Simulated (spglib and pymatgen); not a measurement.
An unreduced description of a crystal follows.

```yaml
crystal:
  lattice:
    - [3.02548, -10.77965, -3.20831]
    - [2.67931, 3.15451, 6.19192]
    - [0.71896, -2.09438, 3.13102]
  atoms:
    - { symbol: F, position: [0.33019, 0.25211, 0.22487] }
    - { symbol: O, position: [0.14440, 0.25211, 0.91066] }
    - { symbol: O, position: [0.49267, 0.87045, 0.44405] }
    - { symbol: O, position: [0.78605, 0.87045, 0.15067] }
    - { symbol: O, position: [0.83019, 0.25211, 0.22487] }
    - { symbol: O, position: [0.87433, 0.63377, 0.29907] }
    - { symbol: O, position: [0.51598, 0.25211, 0.53908] }
    - { symbol: O, position: [0.16771, 0.63377, 0.00569] }
    - { symbol: Sb, position: [0.13398, 0.25211, 0.42108] }
    - { symbol: Sb, position: [0.52640, 0.25211, 0.02866] }
    - { symbol: Sb, position: [0.83019, 0.25211, 0.72487] }
```

Q: Determine the space group and list the independent atoms.

A: Orthorhombic, point group mmm, Pearson symbol oS22; the primitive cell holds 11 atoms. Sites, in one of the equivalent choices of origin:

Space group Cmmm (No. 65); a = 6.489 Å, b = 10.997 Å, c = 3.835 Å, α = β = γ = 90.00°

```json
[
 {"atom": "Sb", "site": "2a", "symmetry": "mmm", "x": "0.0000", "y": "0.0000", "z": "0.0000"},
 {"atom": "Sb", "site": "4i", "symmetry": "m2m", "x": "0.0000", "y": "0.3038", "z": "0.0000"},
 {"atom": "O", "site": "8p", "symmetry": "..m", "x": "0.1908", "y": "0.1467", "z": "0.0000"},
 {"atom": "O", "site": "2d", "symmetry": "mmm", "x": "0.5000", "y": "0.5000", "z": "0.5000"},
 {"atom": "O", "site": "4j", "symmetry": "m2m", "x": "0.5000", "y": "0.1858", "z": "0.5000"},
 {"atom": "F", "site": "2b", "symmetry": "mmm", "x": "0.0000", "y": "0.5000", "z": "0.0000"}
]
```

The structure is the DFT-relaxed one (GGA, GGA+U or r2SCAN) of Materials Project entry mp-753495. Analysis: spglib and pymatgen, 0.01 Å.
